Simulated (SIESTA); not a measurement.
Input and output of a self-consistent single point for AlB₂ (P6/mmm, 3 atoms in the cell) (SIESTA).

Level of theory: SIESTA with GGA PBE, numerical atomic orbitals DZP, PseudoDojo PBE standard norm-conserving potentials (rewritten from UPF to PSML).

The change in words: lattice scaled by 0.98. Reference geometry:
```yaml
crystal:
  lattice:
    - [2.98931, 0.00000, 0.00000]
    - [-1.49465, 2.58881, 0.00000]
    - [0.00000, 0.00000, 3.26026]
  atoms:
    - { symbol: Al, position: [0.00000, 0.00000, 0.00000] }
    - { symbol: B, position: [0.66667, 0.33333, 0.50000] }
    - { symbol: B, position: [0.33333, 0.66667, 0.50000] }
```

Reference input (self-consistent single point, DFT, GGA PBE, numerical atomic orbitals DZP, PseudoDojo PBE standard norm-conserving potentials (rewritten from UPF to PSML)): XC.functional = GGA; XC.authors = PBE; potentials = PseudoDojo PBE standard; PAO.BasisSize = DZP; PAO.EnergyShift = 0.01 Ry; MeshCutoff = 350 Ry; kgrid.MonkhorstPack = 17 17 13; OccupationFunction = FD; ElectronicTemperature = 580.23 K; MaxSCFIterations = 150; SCF.Mixer.Method = Pulay; SCF.Mixer.Weight = 0.2. This run's input differs from it in these lines:

```diff
@@ -10,7 +10,7 @@
 %endblock ChemicalSpeciesLabel
-LatticeConstant              2.989306 Ang
+LatticeConstant              2.929520 Ang
 %block LatticeVectors
      1.000000000    0.000000000    0.000000000
-    -0.500000000    0.866025425    0.000000000
-     0.000000000    0.000000000    1.090639767
+    -0.500000000    0.866025492    0.000000000
+     0.000000000    0.000000000    1.090639764
 %endblock LatticeVectors
@@ -19,4 +19,4 @@
      0.000000000    0.000000000    0.000000000  1
-     0.500000500    0.288674853    0.545319884  2
-    -0.000000500    0.577350572    0.545319884  2
+     0.500000500    0.288674875    0.545319882  2
+    -0.000000500    0.577350617    0.545319882  2
 %endblock AtomicCoordinatesAndAtomicSpecies
```

Log, with long lists cut:

```
        iscf     Eharris(eV)        E_KS(eV)     FreeEng(eV)     dDmax    Ef(eV) dHmax(eV)
   scf:    1     -204.085426     -221.772207     -221.774495  1.836764 -5.618113  3.002714
   scf:    2     -222.920416     -222.379030     -222.381887  0.049598 -5.538923  1.851249
   scf:    3     -222.981093     -222.772169     -222.774772  0.055877 -5.511361  0.079484
   scf:    4     -222.773108     -222.772717     -222.775313  0.009172 -5.510964  0.044211
   scf:    5     -222.773454     -222.773154     -222.775772  0.004870 -5.509688  0.006762
   scf:    6     -222.773183     -222.773169     -222.775779  0.002371 -5.512840  0.001719
   scf:    7     -222.773166     -222.773168     -222.775779  0.000128 -5.512639  0.000848
   scf:    8     -222.773170     -222.773169     -222.775779  0.000048 -5.512754  0.000008
SCF Convergence by DM+H criterion
max |DM_out - DM_in|         :     0.0000484729
max |H_out - H_in|      (eV) :     0.0000079155
SCF cycle converged after 8 iterations

Using DM_out to compute the final energy and forces

siesta: E_KS(eV) =             -222.7732

siesta: E_KS - E_eggbox =      -222.7732

siesta: Atomic forces (eV/Ang):
     1    0.000000    0.000000   -0.000000
     2   -0.000061    0.000035    0.000000
     3    0.000061   -0.000035    0.000000
   Tot    0.000000   -0.000000    0.000000
   Max    0.000061
   Res    0.000033    sqrt( Sum f_i^2 / 3N )
   Max    0.000061    constrained

Stress tensor Voigt[x,y,z,yz,xz,xy] (kbar):     -236.08     -236.08     -109.54        0.00       -0.00       -0.00
(Free)E + p*V (eV/cell)     -219.9019
Target enthalpy (eV/cell)     -222.7758

   [... lines left out ...]
siesta: FreeEng =      -222.775779
   [... lines left out ...]
siesta:    -0.147349   -0.000003    0.000000
siesta:    -0.000003   -0.147352    0.000000
siesta:    -0.000000    0.000000   -0.068372

siesta: Cell volume =         23.746598 Ang**3

siesta: Pressure (static):
siesta:                Solid            Molecule  Units
siesta:           0.00131812          0.00131814  Ry/Bohr**3
siesta:           0.12102432          0.12102598  eV/Ang**3
siesta:         193.90234313        193.90500517  kBar
```

The run converged in 8 iterations. Against the reference run the free energy goes up by 37.3 meV/atom and the pressure goes from 5.48 to 19.39 GPa.

The starting cell comes from a database of computed structures (which also holds hypothetical and non-ambient phases and stackings), without a prior relaxation at this level. Its lattice was rescaled by a random factor within 2.5 % of one. For this run, on top of that: lattice scaled by 0.98. Values carry the incompleteness of an atom-centred basis. With a pressure of about 19 GPa the cell is away from its equilibrium volume at this level.

Cost on one core of a shared machine: roughly 3 min.
